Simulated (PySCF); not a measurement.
Gas-phase reaction: 2 GeF₃ + 6 Cl → 2 GeCl₃ + 3 F₂

Method: PySCF energies plus ideal-gas RRHO corrections (1 bar). † marks an energy on the PBE0/def2-TZVP geometry and frequencies; other levels use their own. MP2 and CCSD(T) freeze the core. Open shells (unrestricted): GeF₃ (multiplicity 2), Cl (multiplicity 2), GeCl₃ (multiplicity 2); the rest are closed-shell singlets. Spin-orbit splitting is ignored; it lowers the true energy and changes the entropy of Cl. Ge: all electrons, no relativistic terms. GeF₃, GeCl₃: computed as isolated molecules; such fragments, hydroxides, amides, oligomers or adducts are transient or little studied in the gas. MP2 isn't extrapolated to the basis-set limit. CCSD(T) isn't extrapolated to the basis-set limit.

```tsv
level	ΔH°(298 K), kJ
CCSD(T)/def2-SVP†	384
M06-2X/def2-TZVP†	323
MP2/def2-SVP†	[?]
MP2/def2-TZVPP†	323
PBE/def2-SVP	[?]
PBE0/def2-QZVP†	[?]
PBE0/def2-SVP†	208
PBE0/def2-TZVP	226
LDA/def2-TZVP†	[?]
```

Problem. Complete the blanks.

Solution. 
- MP2/def2-SVP†, ΔH°(298 K), kJ: 424
- PBE/def2-SVP, ΔH°(298 K), kJ: 83
- PBE0/def2-QZVP†, ΔH°(298 K), kJ: 247
- LDA/def2-TZVP†, ΔH°(298 K), kJ: -65
